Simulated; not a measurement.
# CsIF2 (built on the sites of a database entry of CsICl2): phonons and vibrational spectra, part 2 of 2

Task: relax CsIF2 (built on the sites of a database entry of CsICl2), then find its harmonic phonons.

DFT PBEsol, scalar-relativistic, plane waves, PseudoDojo norm-conserving pseudopotentials.

So far. Step 4 (Tight relaxation): The largest force component left is 0.24 meV/Å and the pressure is 0.000 GPa, within the tolerances set. The cell now holds 26.34 Å³/atom. Step 5 (Modes at Γ): Before it was imposed, the acoustic sum rule was missed by 4.4e-4 eV/Å² and the charge sum rule by 1.9e-5 e. Small misses are needed for a sound result but don't prove that mesh and cutoff are converged. The lowest optical mode is real, 24.2 cm⁻¹. The relaxed cell has a = 5.999, c = 10.140 Å (conventional setting).

The structure was built from a prototype and need not be the compound's stable phase.

### 6. Response at finite wavevector

Stability and thermal properties need the whole zone. Linear response on a 3×3×3 q mesh gives force constants as far as a supercell of that size would, and the tensors from the zone-centre run are typed in so that the long-range dipole term is interpolated apart.

Contents of input.yaml:

```yaml
crystal:
  lattice:
    - [2.999583279, 1.7318102136, 3.3801472059]
    - [-2.999583279, 1.7318102136, 3.3801472059]
    - [0.0, -3.4636204271, 3.3801472059]
  atoms:
    - { symbol: Cs, position: [0.0, 0.0, 0.0] }
    - { symbol: I, position: [0.5, 0.5, 0.5] }
    - { symbol: F, position: [0.2943576656, 0.2943576656, 0.2943576656] }
    - { symbol: F, position: [0.7056423344, 0.7056423344, 0.7056423344] }
kpoints:
  mp_grid: { grid: [6, 6, 6] }
hamiltonian:
  xc: pbesol
  pseudopotentials: { kind: nc, accuracy: standard }
scf:
  occupations: { method: fixed }
output:
  eigenvalues: true
phonons:
  method: dfpt
  qmesh: [3, 3, 3]
  temperatures: { t_max: 1000, t_step: 50 }
  qpath:
    path:
      - [[0.0, 0.0, 0.0], [0.5, 0.5, 0.5], [0.65833331, 0.34166669, 0.5]]
      - [[0.5, -0.34166669, 0.34166669], [0.5, 0.0, 0.0], [0.0, 0.0, 0.0], [0.42083334, -0.42083334, 0.0]]
      - [[0.57916666, 0.0, 0.42083334], [0.5, 0.0, 0.5], [0.0, 0.0, 0.0]]
    npoints: 10
  non_analytic_term:
    high_frequency_dielectric_tensor: [[2.7119, 0.0, 0.0], [0.0, 2.7119, 0.0], [0.0, 0.0, 3.2156]]
    born_effective_charges:
      - { species: Cs, tensor: [[1.3289, 0.0, 0.0], [0.0, 1.3289, 0.0], [0.0, 0.0, 1.566]] }
      - { species: I, tensor: [[0.0318, 0.0, 0.0], [0.0, 0.0318, 0.0], [0.0, 0.0, 3.1559]] }
      - { species: F, tensor: [[-0.6804, 0.0, 0.0], [0.0, -0.6804, 0.0], [0.0, 0.0, -2.361]] }
      - { species: F, tensor: [[-0.6804, 0.0, 0.0], [0.0, -0.6804, 0.0], [0.0, 0.0, -2.361]] }
    source: "zone-centre run at this cell"
```

The run is started by

```sh
$ dft run input.yaml --threads 8 --pin off --max-ram 14336MiB --backend cpu --events-out ev --progress --plain --runs-dir out
```

Numbers of over 12 decimals in the logs are rounded to 6 here.

Log:

```text
Warning: phonons: the dynamical matrix that this run interpolates holds no multipole term above the dipole-dipole one, and a site of this crystal is no centre of inversion, so its interpolated transverse optical and acoustic branches and sound speeds can stay off near Gamma, and the density of states and the thermodynamics with them. What a run solves at a wave vector of phonons.qpoints, Gamma apart, where the deck admits one, is free of this, and under fd what a larger phonons.supercell samples
[...]
Crystal: 4 atoms, lattice volume = 105.353 Å³
Basis set: ecut = 1142.878222 eV, 9247 PW (Γ), exchange–correlation on 108×108×108 points (8 copies of the dense FFT grid, shifted against one another)
Bands: 19, of which v1, the nominal top of the filled ones, is band 15 counted from 1 (14 counted from 0)
Symmetry: 12 space group operations
k-points: 32 of 216
[...]
SCF iter   1: F=—  HF=-2332.595404 eV  |F-HF|=—  |Δ(HF+E_count)|=         —  Δρ=1.21e-1  dr2=1.54e1  ethr=3.10e-3  ⟨swp⟩=5.7  Hψ=3101  notcnv=0  defer=37
[...]
SCF iter  12: F=-2327.737417 eV  HF=-2327.737417 eV  |F-HF|=0.00e0  |Δ(HF+E_count)|=  7.73e-12  Δρ=3.98e-8  dr2=1.14e-12  ethr=1.00e-12  ⟨swp⟩=13.7  Hψ=4998  notcnv=0
SCF 1 converged in 12 iterations: F = -2327.737417 eV  dr2 = 1.14e-12
[...]
DFPT response loops at q = (0, 0, 0) (fractional): preconditioner auto → none (the input reference at scf.mixing.eps_inf says where Resta's filter doesn't serve); β = 0.50; Broyden in place of MSR1
[...]
SCF converged after 12 iterations
Free energy (F): -2327.737417 eV
[...]
Internal energy: -2327.737417 eV  (E = F + TS)
E sigma→0 (E₀):  -2327.737417 eV
Fermi energy:    3.432147 eV
[...]
--- Band table (eV; the first three rows and the last of 32) ---
  k-point 0: bands = [... 11 lower, 0.3453, 0.3453, 2.8392, 2.8392, 7.1949, 8.6073, 9.2397, 9.2397]
  k-point 1: bands = [... 11 lower, 0.3353, 0.4488, 2.7402, 2.8933, 6.9925, 9.1251, 9.4580, 9.5323]
  k-point 2: bands = [... 11 lower, 0.4168, 0.6628, 2.5540, 3.0078, 6.7118, 9.9343, 10.2262, 10.3097]
  k-point 31: bands = [... 11 lower, 0.6427, 0.8409, 3.2147, 3.2147, 5.9257, 11.6311, 11.9060, 11.9060]
--- Phonons (Γ-DFPT): 6 representative perturbations + reference (Σ response iterations 18) ---
  ASR residual: 1.357e-4 → 0.000e0 eV/Å²; symmetrization residual: 9.342e-7 eV/Å²
  ASR residual per site (eV/Å²): 7.02e-6 4.83e-6 1.36e-4 1.36e-4
[...]
--- Phonons (arbitrary-q DFPT): 6 irreducible q on the 3×3×3 mesh ---
  q = [0.0000, 0.0000, 0.0000] (star 1, of the zone-centre solve; hermiticity 1.14e-7, symmetrization 1.53e-11): -0.00 -0.00 -0.00 24.16 24.16 48.20 48.20 69.94 179.89 179.89 376.62 434.51
  q = [0.0000, 0.0000, 0.3333] (star 6, 9 solved perturbations on 126 of 216 k-point pairs; hermiticity 1.08e-7, symmetrization 9.22e-12, the responses' own estimated error 8.5e-5 eV/Å²): -28.98 13.54 28.84 35.12 47.94 53.98 61.14 83.19 179.93 188.35 402.83 437.02
  q = [0.0000, 0.3333, 0.3333] (star 6, 6 solved perturbations in 1026 linear systems a pass and spin channel, the states on 216 of 216 k-point pairs; hermiticity 1.98e-7, symmetrization 9.70e-10, the responses' own estimated error 8.8e-5 eV/Å²): 20.89 22.01 37.15 43.54 46.16 59.62 60.92 67.90 182.82 186.49 406.53 446.66
[...]
sum rule: each row above includes the acoustic sum rule's correction from the zone centre's row sums; it moved no ω² by more than (1.39 cm⁻¹)²
  mesh force constants: q→R imaginary residual 0.00e0; ASR residual 1.357e-4 → 0.000e0 eV/Å²; symmetrization residual 3.638e-15 eV/Å²
  interpolated dispersion: 74 rows × 12 modes
  density of states and harmonic sums: on the 15×15×15 q-mesh, interpolated from the force constants of a 3×3×3 supercell (with the dipole–dipole term of supplied tensors)
  largest difference from the sums on the solved wave vectors: F 2.36e-2 eV, S 3.08e-5 and C_V 8.51e-6 eV/K
  zero-point energy: 0.096766 eV/cell   skipped modes (ω ≤ 0): 296, of them read as no rigid motion or as one in doubt: 293 (8.610e-1 modes/cell left out, lowest -33.66 cm⁻¹)   left out of the sums: 7.18e-2 of the cell's modes: C_V's classical limit lies that fraction below 3 k_B per atom; for a crystal, a wire or a layer, F and S can be off by more, and a phonons.interpolated_qmesh denser along its periods is the remedy for the sampling
```

Elapsed: 9 min, on 8 threads of Arm Neoverse V2, shared host; peak memory 3.9 GiB.

This step gave:

```
sum-rule residual before enforcement                    : 1.36e-4 eV/Å²
lowest frequency on the path                            : -33.95 cm⁻¹
highest frequency on the path or at a solved wavevector : 487.9 cm⁻¹
lowest mode on the q mesh (acoustic modes at Γ apart)   : -28.98 cm⁻¹
```

Frequencies (cm⁻¹) solved at each irreducible wavevector; negative means imaginary. Frequencies by wavevector, by row:

| q in reciprocal lattice units | star | mode 1 | mode 2 | mode 3 | mode 4 | mode 10 | mode 11 | mode 12 |
| --- | --- | --- | --- | --- | --- | --- | --- | --- |
| 0 0 0 | 1 | 0 | 0 | 0 | 24.2 | 179.9 | 376.6 | 434.5 |
| 0 0 0.3333 | 6 | -29 | 13.5 | 28.8 | 35.1 | 188.3 | 402.8 | 437 |
| 0 0.3333 0.3333 | 6 | 20.9 | 22 | 37.1 | 43.5 | 186.5 | 406.5 | 446.7 |
| 0 0.3333 -0.3333 | 6 | -16 | 18.1 | 35.3 | 46 | 190.8 | 390.2 | 442.6 |
| 0.3333 0.3333 0.3333 | 2 | 22.6 | 22.6 | 46.9 | 46.9 | 185.7 | 405.6 | 456.1 |
| 0.3333 0.3333 -0.3333 | 6 | -11.5 | 32 | 39 | 53.2 | 188.2 | 397.3 | 445.5 |

Interpolated from a 3×3×3 q mesh, with the LO-TO term (at Γ the limit along the path; where Γ stands inside the path, tables give the limit on arrival). The phonon branches at the labelled points (cm⁻¹):

| point | branch 1 | branch 2 | branch 3 | branch 4 | branch 9 | branch 10 | branch 11 | branch 12 |
| --- | --- | --- | --- | --- | --- | --- | --- | --- |
| Γ | 0 | 0 | 0 | 24 | 180 | 180 | 434 | 488 |
| halfway | 20 | 20 | 36 | 36 | 185 | 185 | 413 | 467 |
| T | 23 | 23 | 48 | 58 | 186 | 186 | 402 | 451 |
| halfway | 21 | 22 | 50 | 55 | 186 | 186 | 401 | 450 |
| H2 | 17 | 22 | 49 | 49 | 186 | 186 | 398 | 448 |
| jump to H0 | 17 | 22 | 49 | 49 | 186 | 186 | 398 | 448 |
| halfway | 3 | 14 | 35 | 39 | 184 | 187 | 397 | 442 |
| L | -33 | 25 | 32 | 45 | 180 | 187 | 398 | 441 |
| halfway | -23 | -12 | 26 | 26 | 180 | 189 | 406 | 434 |
| Γ | 0 | 0 | 0 | 24 | 180 | 190 | 407 | 434 |
| halfway | -33 | -18 | 29 | 42 | 180 | 194 | 385 | 436 |
| S0 | 19 | 30 | 31 | 49 | 181 | 189 | 394 | 447 |
| jump to S2 | 19 | 30 | 31 | 49 | 181 | 189 | 394 | 447 |
| halfway | 22 | 29 | 33 | 49 | 181 | 188 | 395 | 448 |
| F | 22 | 29 | 34 | 49 | 181 | 188 | 396 | 448 |
| halfway | -10 | 11 | 33 | 44 | 184 | 184 | 417 | 445 |
| Γ | 0 | 0 | 0 | 24 | 180 | 185 | 434 | 443 |

The phonon density of states has structure finer than the step of the table below, so its rows give means over 20 cm⁻¹, whole bins alone (the curve runs from -32.5 to 488 cm⁻¹). Peaks (cm⁻¹: height): 62.5: 0.171, 182.5: 0.179, 397.5: 0.0799, 442.5: 0.0628.

Tetrahedra on a 15×15×15 mesh, mean over bins of 5 cm-1. Interpolated from a 3×3×3 q mesh. Table of phonon density of states by wavenumber; means over each step:

| wavenumber (cm⁻¹) | phonon density of states (1/cm⁻¹/cell) |
| --- | --- |
| -20 | 0.0292 |
| 0 | 0.0168 |
| 20 | 0.0498 |
| 40 | 0.117 |
| 60 | 0.146 |
| 80 | 0.0348 |
| 100 | 2.2e-5 |
| 120 | 0 |
| 140 | 0 |
| 160 | 0 |
| 180 | 0.0819 |
| 200 | 0.0181 |
| 220 | 0 |
| 240 | 0 |
| 260 | 0 |
| 280 | 0 |
| 300 | 0 |
| 320 | 0 |
| 340 | 0 |
| 360 | 0 |
| 380 | 0.00489 |
| 400 | 0.0394 |
| 420 | 0.00622 |
| 440 | 0.0396 |
| 460 | 0.00954 |

The partial phonon density of states has structure finer than the step of the table below, so its rows give means over 25 cm⁻¹, whole bins alone (the curve runs from -43.6 to 511 cm⁻¹). Peaks (cm⁻¹: height): Cs -22.7: 0.0101, 47.1: 0.0581; F -26.1: 0.0202, 57.5: 0.0548, 186.5: 0.107, 399.1: 0.042, 444.4: 0.0547; I 57.5: 0.0654, 183.0: 0.0348, 399.1: 0.0119.

Phonopy on the run's constants, 13x13x13 mesh, Gaussian sigma 4.0 cm-1. Interpolated from a 3×3×3 q mesh. Table of partial phonon density of states by wavenumber; means over each step; values in 1/cm⁻¹/cell:

| wavenumber (cm⁻¹) | Cs | F | I |
| --- | --- | --- | --- |
| -25 | 0.00781 | 0.0155 | 0.00344 |
| 0 | 0.00543 | 0.00802 | 0.00218 |
| 25 | 0.0265 | 0.0236 | 0.0162 |
| 50 | 0.0496 | 0.0482 | 0.0477 |
| 75 | 0.0297 | 0.0133 | 0.0218 |
| 100 | 3.0e-4 | 7.4e-5 | 1.5e-4 |
| 125 | 0 | 0 | 0 |
| 150 | 0 | 1.6e-7 | 8.0e-8 |
| 175 | 2.1e-4 | 0.0383 | 0.0131 |
| 200 | 1.5e-4 | 0.0219 | 0.00657 |
| 225 | 0 | 0 | 0 |
| 250 | 0 | 0 | 0 |
| 275 | 0 | 0 | 0 |
| 300 | 0 | 0 | 0 |
| 325 | 0 | 0 | 0 |
| 350 | 0 | 0 | 0 |
| 375 | 2.1e-6 | 0.00224 | 6.6e-4 |
| 400 | 3.5e-5 | 0.0261 | 0.00727 |
| 425 | 1.6e-6 | 0.0107 | 5.5e-4 |
| 450 | 1.6e-5 | 0.0312 | 3.0e-4 |
| 475 | 1.8e-6 | 9.2e-4 | 9.0e-5 |

Symmetry leaves 6 wavevectors to solve. The lowest mode among them, the acoustic zeros apart, lies at q = (0, 0, 0.333) and is imaginary, 29.0i cm⁻¹, so the energy falls along it. Between them the interpolated path dips to 34i cm⁻¹.

### 7. Outcome

- space group after relaxation (within 0.01 Å): R-3m
- volume per atom: 26.3 Å³
- gap on the k-mesh: 2.49 eV
- highest optical mode at the zone centre (no LO-TO term): 435 cm⁻¹
- top of the zone-centre spectrum with the field: 488 cm⁻¹
- lowest optical zone-centre mode: 24.2 cm⁻¹
- mean high-frequency dielectric constant: 2.88
- mean static dielectric constant: 9.12
- largest Born charge (third of the trace): 1.41 e
- lowest mode on the q mesh (acoustic modes at Γ apart): -29.0 cm⁻¹
- highest frequency on the path or at a solved wavevector: 488 cm⁻¹
- imaginary modes on the 3×3×3 q mesh: yes

In words: Modes are clearly imaginary (beyond 10i cm⁻¹) at 3 of the 6 irreducible wavevectors, most at q = (0, 0, 0.333) (29.0i cm⁻¹), so this structure is not a minimum of the energy. Without the field, the optical modes at Γ span 24 to 435 cm⁻¹. The highest mode in this list at Γ, 434.5 cm⁻¹, is mostly motion of F (100 % of the kinetic energy). With the macroscopic field of the longitudinal modes the top of the zone-centre spectrum lies at 488 cm⁻¹, against 435 cm⁻¹ without it. Lattice motion raises the mean dielectric constant from 2.880 to 9.123. The strongest infrared line is at 377 cm⁻¹. Averaged over orientations, the strongest Raman line at 532 nm and 300 K is at 24 cm⁻¹. The program warns that the interpolation holds no quadrupole term, so branches close to Γ can be off in this crystal. Spin-orbit coupling is left out, which can matter for the heavy elements here. The starting cell was built on a prototype and not taken from a measurement, so the phase need not exist. These are harmonic frequencies at zero temperature: anharmonic shifts, linewidths and thermal expansion are left out.

[Logs are printed without paths, hosts, clocks, repeated set-up lines and the standing remarks that a program may print on its own settings, such as how far it seeks lower states.]

[Hosts, paths, dates, database ids (printed as entryN), source tags and the programs' standing remarks are cut or masked in the printed files.]
